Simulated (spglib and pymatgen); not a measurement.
Input:

```
HoGePd
1.0
    4.33470     0.00000     0.00000
    0.00000    13.83795     0.00000
    0.00000     0.00000     7.47052
Ho Ge Pd
8 8 8
Direct
  0.00000   0.75133   0.21249
  0.00000   0.24867   0.21249
  0.50000   0.74867   0.78751
  0.50000   0.25133   0.78751
  0.00000   0.50000   0.29065
  0.50000   0.00000   0.70935
  0.00000   0.00000   0.29717
  0.50000   0.50000   0.70283
  0.00000   0.85525   0.59203
  0.00000   0.14475   0.59203
  0.50000   0.64475   0.40797
  0.50000   0.35525   0.40797
  0.00000   0.40284   0.90856
  0.00000   0.59716   0.90856
  0.50000   0.09716   0.09144
  0.50000   0.90284   0.09144
  0.00000   0.89114   0.92393
  0.00000   0.10886   0.92393
  0.50000   0.60886   0.07607
  0.50000   0.39114   0.07607
  0.00000   0.34540   0.58229
  0.00000   0.65460   0.58229
  0.50000   0.15460   0.41771
  0.50000   0.84540   0.41771
```

**Question.** Find the space group, the conventional cell and the occupied Wyckoff positions.

**Answer.** Orthorhombic, point group mmm, Pearson symbol oP24; the primitive cell holds 24 atoms. Sites, in one of the equivalent choices of origin:

Space group Pmmn, origin choice 1 (No. 59); a = 4.335 Å, b = 13.838 Å, c = 7.471 Å, α = 90.00°, β = 90.00°, γ = 90.00°

```
atom  site  symmetry       x       y       z
----  ----  --------  ------  ------  ------
Ho      4e       m..  0.0000  0.2487  0.2125
Ho      2b       mm2  0.0000  0.5000  0.2907
Ho      2a       mm2  0.0000  0.0000  0.2972
Ge      4e       m..  0.0000  0.1448  0.5920
Ge      4e       m..  0.5000  0.0972  0.0914
Pd      4e       m..  0.5000  0.3911  0.0761
Pd      4e       m..  0.0000  0.3454  0.5823
```

Coordinates from mp-1190523 of the Materials Project (computed, not measured). By spglib and pymatgen, symprec 0.01 Å.
